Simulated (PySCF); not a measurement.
Gas-phase reaction: WO2(OH)2 → WO3 + O + 2 H

Computed with PySCF and rigid-rotor harmonic-oscillator thermochemistry at 1 bar. † marks an energy on the PBE0/def2-TZVP geometry and frequencies. CCSD(T) freezes the core. Open shells (unrestricted): O (multiplicity 3), H (multiplicity 2); the rest are closed-shell singlets. Spin-orbit splitting is ignored; it lowers the true energy and changes the entropy of O. B3LYP is the form with VWN-RPA correlation. W: scalar-relativistic def2 core potential, no spin-orbit coupling. CCSD(T) isn't extrapolated to the basis-set limit. Warning, large T1 diagnostic: WO2(OH)2, WO3 (CCSD(T)/def2-TZVPP†).

B3LYP/def2-TZVP† gives ΔH°(298 K) = 1243 kJ.

**Question.** What do CCSD(T)/def2-TZVPP†, r2SCAN/def2-TZVP†, PBE0/def2-QZVP† give?

**Answer.** CCSD(T)/def2-TZVPP†: 1242 kJ; r2SCAN/def2-TZVP†: 1252 kJ; PBE0/def2-QZVP†: 1250 kJ. For scale, ΔH°(298 K) is 1243 kJ at this level, 1276 kJ at ωB97M-V/def2-TZVP†, and runs from 991 to 1654 kJ over the 18 levels computed.
